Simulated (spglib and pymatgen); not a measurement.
Space group P2₁2₁2₁ (No. 19); a = 6.8556 Å, b = 7.1217 Å, c = 18.1254 Å, α = 90.00°, β = 90.00°, γ = 90.00°

| atom | site | symmetry | x | y | z |
|---|---|---|---|---|---|
| Rb | 4a | 1 | 0.0099 | 0.5049 | 0.4685 |
| Sm | 4a | 1 | 0.2927 | 0.4792 | 0.2258 |
| Ge | 4a | 1 | 0.2102 | 0.0138 | 0.3363 |
| Se | 4a | 1 | 0.0996 | 0.0831 | 0.2149 |
| Se | 4a | 1 | 0.4456 | 0.2552 | 0.3580 |
| Se | 4a | 1 | 0.0629 | 0.5131 | 0.0848 |
| Se | 4a | 1 | 0.5958 | 0.2375 | 0.1491 |

Question: Which reflections appear in the electron diffraction pattern down [101]?

Answer: one of each Friedel pair, out to 0.52 1/Å (kinematic intensities, thin crystal, no double diffraction; above 0.5 % of the strongest):

| hkl | g (1/Å) | d (Å) | I (%) |
|---|---|---|---|
| 1 1 -1 | 0.210 | 4.765 | 3.5 |
| 1 -1 -1 | 0.210 | 4.765 | 3.5 |
| 020 | 0.281 | 3.561 | 89 |
| 2 0 -2 | 0.312 | 3.206 | 50 |
| 1 2 -1 | 0.321 | 3.113 | 39 |
| 1 -2 -1 | 0.321 | 3.113 | 39 |
| 2 1 -2 | 0.342 | 2.924 | 11 |
| 2 -1 -2 | 0.342 | 2.924 | 11 |
| 2 2 -2 | 0.420 | 2.383 | 52 |
| 2 -2 -2 | 0.420 | 2.383 | 52 |
| 1 3 -1 | 0.449 | 2.226 | 11 |
| 1 -3 -1 | 0.449 | 2.226 | 11 |
| 3 1 -3 | 0.488 | 2.047 | 3.9 |
| 3 -1 -3 | 0.488 | 2.047 | 3.9 |
| 2 3 -2 | 0.524 | 1.908 | 3.0 |
| 2 -3 -2 | 0.524 | 1.908 | 3.0 |

Structure: Materials Project mp-567873, relaxed with DFT. (spglib and pymatgen; tolerance 0.01 Å.)
